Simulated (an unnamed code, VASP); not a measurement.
## TaCuSn (TaCuSn in the AlB2 type) in two plane-wave programs

Wanted: the spread between two codes on one cell, functional and k mesh. The cell is generated by rule, not measured, and may not be a known phase. The cell is taken from a series of runs on this material, whose earlier steps may have relaxed, scaled, displaced or heated it; both programs get it as it stands.

Calculated with the unnamed code; plane waves, with VASP 6.6.1 beside it; LDA.

The structure was built from a prototype and need not be the compound's stable phase.

## 1. The starting structure

The structure is hexagonal, space group P-6m2 (No. 187). Conventional cell: a = 3.970 Å, b = 3.970 Å, c = 4.168 Å, α = 90.00°, β = 90.00°, γ = 120.00°. Nearest to Ta lie 6 Cu at 3.10 Å and 6 Sn at 3.10 Å. Sn has 3 Cu at 2.29 Å and 6 Ta at 3.10 Å nearest. Nearest to Cu lie 3 Sn at 2.29 Å and 6 Ta at 3.10 Å. Farther neighbours are not listed.

## 2. The unnamed code: single point, LDA

The unnamed code runs on its PAW soft_1 files.

A single point takes one fixed geometry, so differences don't come from the geometry; what else differs is listed under the comparison.

Input file input.yaml:

```yaml
crystal:
  lattice:
    - [3.96992, 0.0, 0.0]
    - [-1.98496, 3.43805, 0.0]
    - [0.0, 0.0, 4.16842]
  atoms:
    - { symbol: Ta, position: [0.0, 0.0, 0.0] }
    - { symbol: Sn, position: [0.33333333, 0.66666667, 0.5] }
    - { symbol: Cu, position: [0.66666667, 0.33333333, 0.5] }
kpoints:
  mp_grid: { grid: [6, 6, 4] }
hamiltonian:
  xc: lda
  pseudopotentials: { kind: paw, paw: { folder: soft_1 }, xc_functional: pbe }
scf:
  occupations: { method: gaussian, width: 0.1 }
output:
  forces: true
  stress: true
  eigenvalues: true
```

On the command line:

```console
> dft run input.yaml --threads 4 --pin off --max-ram 12288MiB --backend cpu --events-out ev --progress --plain --runs-dir out
```

Numbers of over 12 decimals in the logs are rounded to 6 here.

What it wrote:

```text
Engine: dft, aarch64-unknown-linux-gnu
Pseudopotentials: kind: paw
Pseudopotential: Ta, paw, valence charge 13, recommended cutoff 420 eV (normal), soft_1/Ta.paw
Pseudopotential: Sn, paw, valence charge 14, recommended cutoff 420 eV (normal), soft_1/Sn.paw
Pseudopotential: Cu, paw, valence charge 19, recommended cutoff 420 eV (normal), soft_1/Cu.paw
Functional definition: SPW92
  exchange = slater_x
  correlation = pw_c
Crystal: 3 atoms, lattice volume = 56.894 Å³
Basis set: ecut = 420 eV, 1105 PW (Γ)
Bands: 28, of which v1, the nominal top of the filled ones, is band 23 counted from 1 (22 counted from 0)
Symmetry: 12 space group operations
Space group: P-6m2 (ITA 187), of the structure as read, at distance tolerance 3.8e-5 Å
k-points: 21 of 144 (time reversal used)
Non-local potential: Ta, projectors of the file, l = 0: 3, l = 1: 2, l = 2: 2, l = 3: 1
Non-local potential: Sn, projectors of the file, l = 0: 2, l = 1: 2, l = 2: 2, l = 3: 1
Non-local potential: Cu, projectors of the file, l = 0: 3, l = 1: 2, l = 2: 3, l = 3: 1
PAW form: soft (Blöchl's): semilocal exchange-correlation on the pseudo side does not see the compensation charge
PAW frozen core: Ta, regenerated for the run's functional, and the local potential with it (the file was generated under x = pbe(κ = 0.804, μ = 0.219515), c = pbe(β = 0.066725))
PAW frozen core: Sn, regenerated for the run's functional, and the local potential with it (the file was generated under x = pbe(κ = 0.804, μ = 0.219515), c = pbe(β = 0.066725))
PAW frozen core: Cu, regenerated for the run's functional, and the local potential with it (the file was generated under x = pbe(κ = 0.804, μ = 0.219515), c = pbe(β = 0.066725))
PAW one-centre angular grid: Ta, 590 points (default); XC on 64 Gauss nodes
PAW one-centre angular grid: Sn, 590 points (default); XC on 64 Gauss nodes
PAW one-centre angular grid: Cu, 590 points (default); XC on 64 Gauss nodes
Initial density: superposition of atomic densities (chi_scale 0.1, normalization cell, long waves kept (reshape's long-wave potential 0.00 eV rms))
Initial wavefunctions: pseudopotential atomic-orbital guess
Functional: x = slater, c = lda
SCF iter   1: F=—  HF=-22120.721906 eV  |F-HF|=—  |Δ(HF+E_count)|=         —  Δρ=3.73e-1  dr2=6.10e1  ethr=3.10e-3  ⟨swp⟩=5.9  Hψ=2336  notcnv=0
preconditioner: auto → Kerker (q_TF=auto, 2.633 Å⁻¹)  [metal: Δε(μ)=0.054 eV  Ē_g=10.891 eV  σ=0.100 eV  W_gap=0.28  n_scr=20 (ndim 8)  ℏωp=27.0 eV  f_vac=0.000  D(μ)=0.73/eV (n_scr^D=2)]
SCF iter   2: F=—  HF=-22117.825299 eV  |F-HF|=—  |Δ(HF+E_count)|=    2.90e0  Δρ=1.56e-1  dr2=1.25e1  ethr=3.10e-3  ⟨swp⟩=2.0  Hψ=1313  notcnv=0  defer=5
SCF iter   3: F=—  HF=-22116.976379 eV  |F-HF|=—  |Δ(HF+E_count)|=   8.49e-1  Δρ=6.93e-2  dr2=2.98e0  ethr=3.10e-3  ⟨swp⟩=2.0  Hψ=843  notcnv=0  defer=9
SCF iter   4: F=—  HF=-22116.721973 eV  |F-HF|=—  |Δ(HF+E_count)|=   2.54e-1  Δρ=2.71e-2  dr2=5.45e-1  ethr=3.10e-3  ⟨swp⟩=2.0  Hψ=772  notcnv=0  defer=9
SCF iter   5: F=—  HF=-22116.646796 eV  |F-HF|=—  |Δ(HF+E_count)|=   7.52e-2  Δρ=8.71e-3  dr2=4.17e-2  ethr=1.19e-3  ⟨swp⟩=2.0  Hψ=809  notcnv=0  defer=12
SCF iter   6: F=—  HF=-22116.643806 eV  |F-HF|=—  |Δ(HF+E_count)|=   2.99e-3  Δρ=2.83e-3  dr2=4.60e-3  ethr=9.07e-5  ⟨swp⟩=1.3  Hψ=636  notcnv=0  defer=12
SCF iter   7: F=—  HF=-22116.643285 eV  |F-HF|=—  |Δ(HF+E_count)|=   5.21e-4  Δρ=1.21e-3  dr2=6.06e-4  ethr=1.00e-5  ⟨swp⟩=2.0  Hψ=785  notcnv=0  defer=13
SCF iter   8: F=—  HF=-22116.643249 eV  |F-HF|=—  |Δ(HF+E_count)|=   3.57e-5  Δρ=5.89e-4  dr2=1.49e-4  ethr=1.32e-6  ⟨swp⟩=1.0  Hψ=574  notcnv=0  defer=13
SCF iter   9: F=—  HF=-22116.643233 eV  |F-HF|=—  |Δ(HF+E_count)|=   1.59e-5  Δρ=2.00e-4  dr2=1.99e-5  ethr=3.23e-7  ⟨swp⟩=1.0  Hψ=574  notcnv=0  defer=13
SCF iter  10: F=—  HF=-22116.643229 eV  |F-HF|=—  |Δ(HF+E_count)|=   3.92e-6  Δρ=1.26e-5  dr2=1.33e-7  ethr=4.33e-8  ⟨swp⟩=2.0  Hψ=704  notcnv=0  defer=13
SCF iter  11: F=-22116.643229 eV  HF=-22116.643229 eV  |F-HF|=1.57e-8  |Δ(HF+E_count)|=   8.37e-9  Δρ=3.52e-6  dr2=1.11e-8  ethr=2.17e-10  ⟨swp⟩=8.8  Hψ=2245  notcnv=0
SCF 1 converged in 11 iterations: F = -22116.643229 eV  dr2 = 1.11e-8
  greatest PAW one-centre occupation: 1.000 electrons in one spin orbital (limit 2), on the Cu atom at site 2 (counted from 0), in its partial waves of l = 0
SCF converged after 11 iterations
Free energy (F): -22116.643229 eV
Harris-Foulkes:  -22116.643229 eV  (|F-HF|=1.57e-8)
Internal energy: -22116.639973 eV  (E = F + TS)
E sigma→0 (E₀):  -22116.641601 eV
Entropy (-TS):   -0.003257 eV (-1.086 meV/atom)
Fermi energy:    14.515776 eV
--- Per-component energies (eV) ---
  E_band       = -624.201022
  E_kinetic    = 824.694101
  E_local      = -7337.425638  (includes V_loc(G=0)·N_el)
  E_nonlocal   = 1035.843154
  E_hartree    = 3216.148055
  E_xc         = -511.192333
  E_vxc        = -403.196194  (∫ρ·V_xc dr)
  E_paw        = -14029.113929  (= ΣΔE_a)
  E_vpaw       = -1176.413201  (= ΣTr[D̂ρ^β])
  E_aug_tail   = 0.001332  (compensation charges beyond the density's cutoff)
  E_ewald      = -5316.728265
  E_core_change = 1.133549  (= ΣΔE_core)
  E_smearing   = -0.003257  (= −TS)
  E_closure    = -0.000000  (closes the sum)
  Σ components = -22116.643229   (vs F -22116.643229, Δ=0.00e0)
--- Forces (eV/Å), atoms counted from 1 ---
  atom   1  Ta     0.00000000    -0.00000000     0.00000000
  atom   2  Sn     0.00000000    -0.00000000     0.00000000
  atom   3  Cu     0.00000000     0.00000000     0.00000000
  max |Σ_I F_I| component: 7.40e-17 eV/Å
--- Stress (GPa, compression-positive) ---
        1.950241       0.000000       0.000000
       -0.000000       1.950241       0.000000
        0.000000       0.000000     -27.698221
  P = ⅓ Tr σ = -7.9326 GPa (-79.326 kbar)
--- Band table (eV; the first three rows and the last of 21) ---
  k-point 0: bands = [... 19 lower, 13.1964, 13.3474, 13.4195, 13.4195, 15.1270, 15.1270, 17.4785, 19.0580, ... 1 higher]
  k-point 1: bands = [... 19 lower, 11.3746, 13.8674, 13.8674, 14.3358, 14.7549, 14.7549, 18.2576, 18.2576, ... 1 higher]
  k-point 2: bands = [... 19 lower, 11.0878, 14.4703, 14.4703, 14.5357, 14.5357, 14.9570, 17.1741, 17.1741, ... 1 higher]
  k-point 20: bands = [... 19 lower, 11.0155, 11.2120, 12.2720, 13.0280, 15.1597, 15.6744, 16.8740, 17.4059, ... 1 higher]
```

It took 1.4 s on 4 threads of Arm Neoverse V1, shared host; peak memory 0.37 GiB.

The run ends at a pressure of -7.93 GPa.

## 3. VASP: single point, LDA

The same cell, functional (in two slightly different forms), mesh and smearing now go to VASP, with its own data sets.

Lines of VASP's logs that name or quote its potential files are left out.

Input file INCAR:

```
SYSTEM = TaCuSn
PREC = Accurate
ENCUT = 600
EDIFF = 1E-06
NELM = 120
ISMEAR = 0
SIGMA = 0.1
LREAL = .FALSE.
ALGO = Normal
GGA = PW92
NBANDS = 24
LASPH = .TRUE.
LORBIT = 11
LWAVE = .FALSE.
LCHARG = .FALSE.
ISIF = 2
GGA_COMPAT = .FALSE.
```

Input file POSCAR:

```
TaCuSn
1.0
    3.9699200000      0.0000000000      0.0000000000
   -1.9849600000      3.4380500000      0.0000000000
    0.0000000000      0.0000000000      4.1684200000
Ta Sn Cu
1 1 1
Direct
    0.0000000000      0.0000000000      0.0000000000
    0.3333333333      0.6666666667      0.5000000000
    0.6666666667      0.3333333333      0.5000000000
```

Input file KPOINTS:

```
Automatic mesh
0
Gamma
6 6 4
0 0 0
```

Potentials, in the order of the species: Ta_pv, Sn_d and Cu (LDA family, release 64).

On the command line:

```console
> mpirun -np 1 vasp_std
```

What it wrote:

```text
[banner, memory and clock lines left out]
running    1 mpi-ranks, on    1 nodes
 distrk:  each k-point on    1 cores,    1 groups
 distr:  one band on    1 cores,    1 groups

 POSCAR found type information on POSCAR TaSnCu
 POSCAR found :  3 types and       3 ions
|                                                                             |
|               ----> ADVICE to this user running VASP <----                  |
|                                                                             |
|     You enforced a specific xc type in the INCAR file but a different       |
|     [... a line on the potential file left out ...]
|     I HOPE YOU KNOW WHAT YOU ARE DOING!                                     |
|                                                                             |

 LDA part: xc-table for (Slater(with rela. corr.)+PW92), standard interpolation
 POSCAR, INCAR and KPOINTS ok, starting setup
 FFT: planning ... GRIDC
 FFT: planning ... GRID_SOFT
 FFT: planning ... GRID
 WAVECAR not read
 entering main loop
       N       E                     dE             d eps       ncg     rms          rms(c)
DAV:   1     0.325974874674E+03    0.32597E+03   -0.19870E+04  1016   0.249E+03
DAV:   2     0.702788700449E+01   -0.31895E+03   -0.31255E+03  1024   0.528E+02
DAV:   3    -0.216703609718E+02   -0.28698E+02   -0.28072E+02  1312   0.157E+02
DAV:   4    -0.225346829690E+02   -0.86432E+00   -0.86239E+00  1072   0.274E+01
DAV:   5    -0.225783281966E+02   -0.43645E-01   -0.43640E-01  1608   0.670E+00    0.132E+01
DAV:   6    -0.211158931416E+02    0.14624E+01   -0.24606E+01  1136   0.108E+02    0.669E+00
DAV:   7    -0.200836528546E+02    0.10322E+01   -0.74069E+00  1376   0.598E+01    0.312E+00
DAV:   8    -0.200037196657E+02    0.79933E-01   -0.49965E-01  1296   0.125E+01    0.111E+00
DAV:   9    -0.199903096122E+02    0.13410E-01   -0.35103E-02  1312   0.183E+00    0.365E-01
DAV:  10    -0.199883250411E+02    0.19846E-02   -0.69196E-03  1424   0.202E+00    0.696E-02
DAV:  11    -0.199883076970E+02    0.17344E-04   -0.76895E-04  1384   0.343E-01    0.277E-02
DAV:  12    -0.199883029635E+02    0.47335E-05   -0.41431E-05  1648   0.137E-01    0.138E-02
DAV:  13    -0.199883029964E+02   -0.32872E-07   -0.40555E-06  1056   0.172E-02
   1 F= -.19988303E+02 E0= -.19986614E+02  d E =-.337898E-02
```

Hardware: 1 MPI rank of Intel Xeon Platinum 8259CL at 2.50GHz (Skylake/Cascade Lake), shared host.

Parts of OUTCAR (step 3):

```text
ion  position               nearest neighbor table
   1  0.000  0.000  0.000-   2 3.10   2 3.10   3 3.10   3 3.10   2 3.10   3 3.10   2 3.10   3 3.10
                             3 3.10   3 3.10   2 3.10   2 3.10
   2  0.333  0.667  0.500-   3 2.29   3 2.29   3 2.29   1 3.10   1 3.10   1 3.10   1 3.10   1 3.10
                             1 3.10
   3  0.667  0.333  0.500-   2 2.29   2 2.29   2 2.29   1 3.10   1 3.10   1 3.10   1 3.10   1 3.10
                             1 3.10

  LATTYP: Found a hexagonal cell.
 ALAT       =     3.9699200000
 C/A-ratio  =     1.0500010076

 Subroutine GETGRP returns: Found 12 space group operations
 (whereof 12 operations were pure point group operations)

The static configuration has the point symmetry D_3h.

 Found     21 irreducible k-points:

   k-points           NKPTS =     21   k-points in BZ     NKDIM =     21   number of bands    NBANDS=     24

   dimension x,y,z NGX =    32 NGY =   32 NGZ =   36
   dimension x,y,z NGXF=    64 NGYF=   64 NGZF=   72

   ENCUT  =  600.0 eV  44.10 Ry    6.64 a.u.   7.93  7.93  8.33*2*pi/ulx,y,z

   NELECT =      36.0000    total number of electrons

 k-points in reciprocal lattice and weights: Automatic mesh
   0.00000000  0.00000000  0.00000000       0.007
   0.16666667  0.00000000  0.00000000       0.042
   0.33333333  0.00000000  0.00000000       0.042
   0.50000000  0.00000000  0.00000000       0.021
   0.16666667  0.16666667  0.00000000       0.042
   0.33333333  0.16666667  0.00000000       0.083
   0.33333333  0.33333333  0.00000000       0.014
   0.00000000  0.00000000  0.25000000       0.014
   0.16666667  0.00000000  0.25000000       0.083
[...]
0.33333333  0.16666667  0.50000000       0.083
   0.33333333  0.33333333  0.50000000       0.014

 average (electrostatic) potential at core
       1 -37.0461       2 -99.1401       3 -65.6354

 E-fermi :   7.3779

 k-point     1 :       0.0000    0.0000    0.0000
  band No.  band energies     occupation
    ...
     14       3.5108      2.00000
     15       6.0562      2.00000
     16       6.2374      2.00000
     17       6.2892      2.00000
     18       6.2892      2.00000
     19       7.9877      0.00000
     20       7.9877      0.00000
     21      10.3969      0.00000
     22      11.9282      0.00000
     23      11.9282      0.00000
    ...

 k-point     2 :       0.1667    0.0000    0.0000
  band No.  band energies     occupation
    ...
     14       3.4933      2.00000
     15       5.5283      2.00000
     16       5.8204      2.00000
     17       6.2029      2.00000
     18       6.4119      2.00000
     19       7.9767      0.00000
     20       8.9931      0.00000
     21       9.1796      0.00000
     22      10.1919      0.00000
     23      11.0498      0.00000
    ...

 k-point     3 :       0.3333    0.0000    0.0000
  band No.  band energies     occupation
    ...
     14       3.4585      2.00000
     15       4.0552      2.00000
     16       5.6351      2.00000
     17       6.2457      2.00000
     18       6.5289      2.00000
     19       7.9555      0.00000
     20       8.4747      0.00000
     21       8.9488      0.00000
     22      10.5425      0.00000
     23      10.9939      0.00000
    ...

  Total        0.9106449      0.9106440     -9.7726326      0.0000000     -0.0000000      0.0000000
  in kB       25.6444982     25.6444748   -275.2052662      0.0000000     -0.0000000      0.0000000
  external PRESSURE =     -74.6387644 kB  Pullay stress =       0.0000000 kB

  energy-cutoff  :      600.00
  volume of cell :       56.89
      direct lattice vectors                 reciprocal lattice vectors
     3.969920000  0.000000000  0.000000000     0.251894245  0.145431276  0.000000000
    -1.984960000  3.438050000  0.000000000     0.000000000  0.290862553  0.000000000
     0.000000000  0.000000000  4.168420000     0.000000000  0.000000000  0.239899050

 POSITION                                       TOTAL-FORCE (eV/Angst)
 -----------------------------------------------------------------------------------
      0.00000      0.00000      0.00000        -0.000000      0.000000      0.000000
     -0.00000      2.29203      2.08421        -0.000000      0.000000      0.000000
      1.98496      1.14602      2.08421         0.000000     -0.000000      0.000000
 -----------------------------------------------------------------------------------
    total drift:                               -0.000006      0.000035     -0.000000

  FREE ENERGIE OF THE ION-ELECTRON SYSTEM (eV)
  ---------------------------------------------------
  free  energy   TOTEN  =       -19.9883029964 eV

  energy  without entropy=      -19.9849240163  energy(sigma->0) =      -19.98661351

 total charge
# of ion       s       p       d       tot
------------------------------------------
    1        0.232   6.056   2.216   8.503
    2        1.129   1.494  10.085  12.708
    3        0.504   0.551   9.199  10.253
--------------------------------------------------
tot          1.865   8.101  21.499  31.465

[... 3 further parts left out ...]
```

The run ends at a pressure of -7.46 GPa.

## 4. Side by side

Known differences besides the potentials themselves: the data sets hold 46 valence electrons in the unnamed code (on its PAW soft_1 files) and 36 in VASP; the cutoff is 420 eV in the unnamed code and 600 eV in VASP; VASP's log shows a relativistic correction to its local exchange, the unnamed code's none. Total energies have different zeros and are not compared.

Compared:

```tsv
quantity	unnamed code	VASP	difference
pressure (GPa)	-7.93	-7.46	-0.47
```

## 5. Outcome

| Property | Result |
| --- | --- |
| difference in pressure (single point, LDA) | -0.47 GPa |

The difference in pressure is -0.47 GPa (single point, LDA), within the 1 GPa picked in this series as the mark of a large difference. The data sets hold unlike numbers of valence electrons (46 in the unnamed code and 36 in VASP), so part of the differences may come from the potentials. Such differences can come from data sets, numerical settings and the points named under the comparisons, not from the functional's error against experiment.

[Lines on the potential files, build, host, timing and source positions are cut from VASP's logs without a mark.]

[Logs are printed without paths, hosts, clocks, repeated set-up lines and the standing remarks that a program may print on its own settings, such as how far it seeks lower states.]

[Hosts, paths, dates, database ids (printed as entryN), source tags and the programs' standing remarks are cut or masked in the printed files.]

[VASP runs that did not converge can be left out without a line of their own.]
